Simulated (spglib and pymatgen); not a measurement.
**TbMgSn in I4/mmm**

Space group I4/mmm (No. 139); a = 4.3970 Å, b = 4.3970 Å, c = 15.9032 Å, α = 90.00°, β = 90.00°, γ = 90.00°

```json
[
 {"atom": "Tb", "site": "4e", "symmetry": "4mm", "x": "0.0000", "y": "0.0000", "z": "0.3333"},
 {"atom": "Mg", "site": "4c", "symmetry": "mmm.", "x": "0.0000", "y": "0.5000", "z": "0.0000"},
 {"atom": "Sn", "site": "4e", "symmetry": "4mm", "x": "0.0000", "y": "0.0000", "z": "0.1358"}
]
```

Question: Describe the stacking of atomic layers parallel to (110) and the surface mesh of an ideal cut.

Answer: Surface mesh 6.218 Å × 8.538 Å, angle 111.4°, area 49.45 Å². The stacking repeats (up to a lateral shift) every 3.109 Å. Layers (atoms within 0.1 Å grouped), per mesh:

```json
[
 {"layer": "1", "height (Å)": "0.00", "atoms": "Mg2", "gap to next (Å)": "1.55"},
 {"layer": "2", "height (Å)": "1.55", "atoms": "Sn2 Tb2", "gap to next (Å)": "1.55"}
]
```

The structure is the DFT-relaxed one (GGA, GGA+U or r2SCAN) of Materials Project entry mp-1071468. Worked out with spglib and pymatgen to 0.01 Å.
